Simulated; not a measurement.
A self-consistent single point of the (001) slab of TiN (cut from a parent of space group no. 225; 8 atoms in the cell) with the unnamed code.

Method: PBEsol, PAW files made with PBE (plane waves; the unnamed code).

```xyz
8
Lattice="3.0131 0.0000 0.0000 -3.0131 3.0131 0.0000 0.0000 0.0000 20.3918" Properties=species:S:1:pos:R:3 pbc="T T T"
N      1.5066     1.5066     9.1306
N      0.0000     0.0000     7.0000
N      1.5066     1.5066    13.3918
N      0.0000     0.0000    11.2612
Ti     0.0000     0.0000     9.1306
Ti     1.5066     1.5066     7.0000
Ti     0.0000     0.0000    13.3918
Ti     1.5066     1.5066    11.2612
```

Reference input (self-consistent single point, DFT, PBEsol, plane waves, PAW files made with PBE): basis.ecutwfc = 420 eV; kpoints.mp_grid.grid = 12 12 1; hamiltonian.xc = pbesol; hamiltonian.pseudopotentials = {kind: paw} (the program's default PAW files); scf.occupations.method = fermi_dirac; scf.occupations.width = 0.1 eV. This run's input differs from it in these lines:

Input for the unnamed code:
```diff
@@ -16,3 +16,3 @@
 basis:
-  ecutwfc: 420.0 eV
+  ecutwfc: 210.0 eV
 kpoints:
```

Output, abridged:

```
SCF iter   1: F=—  HF=-11417.207121 eV  |F-HF|=—  |Δ(HF+E_count)|=         —  Δρ=1.23e-1  dr2=4.63e1  ethr=3.10e-3  ⟨swp⟩=7.8  Hψ=5972  notcnv=0
all-band conjugate gradients solve this SCF's bands
preconditioner: auto → LDOS
SCF iter   2: F=—  HF=-11414.143731 eV  |F-HF|=—  |Δ(HF+E_count)|=    3.06e0  Δρ=1.43e-1  dr2=6.44e1  ethr=3.10e-3  ⟨swp⟩=7.8  Hψ=4938  notcnv=0
   [... lines left out ...]
SCF iter   7: F=—  HF=-11406.143558 eV  |F-HF|=—  |Δ(HF+E_count)|=   6.52e-5  Δρ=1.17e-4  dr2=1.40e-4  ethr=1.13e-6  ⟨swp⟩=2.5  Hψ=1682  notcnv=0
SCF iter   8: F=—  HF=-11406.143560 eV  |F-HF|=—  |Δ(HF+E_count)|=   2.60e-6  Δρ=5.43e-5  dr2=1.04e-5  ethr=2.05e-7  ⟨swp⟩=2.5  Hψ=1756  notcnv=0
SCF iter   9: F=—  HF=-11406.143912 eV  |F-HF|=—  |Δ(HF+E_count)|=   3.52e-4  Δρ=3.83e-5  dr2=1.27e-6  ethr=1.53e-8  ⟨swp⟩=3.1  Hψ=2611  notcnv=0
SCF iter  10: F=-11406.143913 eV  HF=-11406.143912 eV  |F-HF|=1.76e-7  |Δ(HF+E_count)|=   6.62e-7  Δρ=7.63e-6  dr2=9.29e-8  ethr=1.47e-10  ⟨swp⟩=11.2  Hψ=6983  notcnv=0
SCF 1 converged in 10 iterations: F = -11406.143913 eV  dr2 = 9.29e-8
Free energy (F): -11406.143913 eV
Internal energy: -11405.983956 eV  (E = F + TS)
E sigma→0 (E₀):  -11406.063934 eV
Entropy (-TS):   -0.159957 eV (-19.995 meV/atom)
Fermi energy:    5.466915 eV
--- Forces (eV/Å), atoms counted from 1 ---
  atom   1  N      0.00000000     0.00000000    -0.97812586
  atom   2  N     -0.00000000     0.00000000    -0.42688349
  atom   3  N      0.00000000     0.00000000     0.42688349
  atom   4  N     -0.00000000     0.00000000     0.97812586
  atom   5  Ti     0.00000000     0.00000000    -0.22850832
  atom   6  Ti     0.00000000     0.00000000     2.91715156
  atom   7  Ti    -0.00000000     0.00000000    -2.91715156
  atom   8  Ti    -0.00000000     0.00000000     0.22850832
--- Stress (GPa, compression-positive) ---
      -16.681265       0.000000      -0.000000
        0.000000     -16.681265      -0.000000
       -0.000000      -0.000000     -12.020058
  P = ⅓ Tr σ = -15.1275 GPa (-151.275 kbar)
  The stress holds the Pulay correction. Without it, at fixed plane waves, as pw.x and ABINIT print it: P = -69.3640 GPa
```

The run converged in 10 iterations. Against the reference run the free energy rises by 2.06 eV/atom and the largest force goes from 2.182 to 2.917 eV/Å.

The starting cell has typed, rounded lattice constants, without a prior relaxation at this level. The slab is cut from that crystal, and its faces are unrelaxed. Its lattice was rescaled by up to half a per cent. Spin polarisation is off, so a magnetic state, if there is one, cannot be reached. Forces in this geometry exceed 1 eV/Å. The cutoff lies below the one recommended for these files.
